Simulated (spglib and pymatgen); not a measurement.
Simulated powder pattern, Co Kα, λ = 1.79026 Å (kinematic, ideal powder, no thermal factors, no anomalous dispersion; the 14 strongest lines at most, above 1 %, up to 2θ = 90°):

```tsv
2θ (°)	I/Imax (%)
20.37	6.5
27.29	24
40.21	30
41.42	18
41.74	100
51.87	36
56.04	5.1
59.10	9.6
59.59	6.1
67.59	13
68.45	16
75.76	18
76.41	12
82.47	7.7
```

**Question.** To which candidate does the pattern belong?
(A) NdSi3Os, I4mm (No. 107), a = b = 4.2427 Å, c = 9.9401 Å, α = β = γ = 90.00°
(B) Nd(SiRh)2, I4/mmm (No. 139), a = b = 4.0935 Å, c = 10.1255 Å, α = β = γ = 90.00°
(C) CeSi3Rh, I4mm (No. 107), a = b = 4.2214 Å, c = 9.8281 Å, α = β = γ = 90.00°
(D) TbSi3Rh, I4mm (No. 107), a = b = 4.1586 Å, c = 9.7558 Å, α = β = γ = 90.00°

**Answer.** B, Nd(SiRh)2, I4/mmm (No. 139), a = b = 4.0935 Å, c = 10.1255 Å, α = β = γ = 90.00°

Other candidates: NdSi3Os, DFT-relaxed, Materials Project mp-1068775; CeSi3Rh, DFT-relaxed, Materials Project mp-1070394; TbSi3Rh, DFT-relaxed, Materials Project mp-1068827.

Coordinates from mp-3651 of the Materials Project (computed, not measured). By spglib and pymatgen, symprec 0.01 Å.
